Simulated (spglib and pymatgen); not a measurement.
Na$_{3}$ErBr$_{6}$: a form to analyse

Space group P2₁/c (No. 14); a = 7.1140 Å, b = 7.6614 Å, c = 12.7102 Å, α = γ = 90.00°, β = 122.94°

```
atom  site  symmetry       x       y       z
----  ----  --------  ------  ------  ------
Na      2d        -1  0.5000  0.0000  0.5000
Na      4e         1  0.2945  0.4108  0.2616
Er      2a        -1  0.0000  0.0000  0.0000
Br      4e         1  0.2449  0.6931  0.0796
Br      4e         1  0.0959  0.0611  0.2401
Br      4e         1  0.3835  0.1780  0.0645
```

Q: Which reflections appear in the electron diffraction pattern down [011]?

A: one of each Friedel pair, out to 0.53 1/Å (kinematic intensities, thin crystal, no double diffraction; above 0.5 % of the strongest):

```json
[
 {"hkl": "0 1 -1", "g (1/Å)": "0.161", "d (Å)": "6.223", "I (%)": "26"},
 {"hkl": "100", "g (1/Å)": "0.167", "d (Å)": "5.970", "I (%)": "13"},
 {"hkl": "1 1 -1", "g (1/Å)": "0.192", "d (Å)": "5.213", "I (%)": "31"},
 {"hkl": "1 -1 1", "g (1/Å)": "0.266", "d (Å)": "3.754", "I (%)": "11"},
 {"hkl": "1 2 -2", "g (1/Å)": "0.312", "d (Å)": "3.207", "I (%)": "9.5"},
 {"hkl": "0 2 -2", "g (1/Å)": "0.321", "d (Å)": "3.111", "I (%)": "16"},
 {"hkl": "2 1 -1", "g (1/Å)": "0.322", "d (Å)": "3.102", "I (%)": "82"},
 {"hkl": "2 2 -2", "g (1/Å)": "0.384", "d (Å)": "2.606", "I (%)": "58"},
 {"hkl": "1 -2 2", "g (1/Å)": "0.407", "d (Å)": "2.458", "I (%)": "29"},
 {"hkl": "1 3 -3", "g (1/Å)": "0.457", "d (Å)": "2.186", "I (%)": "20"},
 {"hkl": "3 1 -1", "g (1/Å)": "0.477", "d (Å)": "2.098", "I (%)": "100"},
 {"hkl": "0 3 -3", "g (1/Å)": "0.482", "d (Å)": "2.074", "I (%)": "0.8"},
 {"hkl": "2 3 -3", "g (1/Å)": "0.492", "d (Å)": "2.032", "I (%)": "15"},
 {"hkl": "300", "g (1/Å)": "0.502", "d (Å)": "1.990", "I (%)": "16"},
 {"hkl": "3 2 -2", "g (1/Å)": "0.503", "d (Å)": "1.987", "I (%)": "8.4"},
 {"hkl": "2 -2 2", "g (1/Å)": "0.533", "d (Å)": "1.877", "I (%)": "5.6"}
]
```

Coordinates from mp-1210529 of the Materials Project (computed, not measured). By spglib and pymatgen, symprec 0.01 Å.
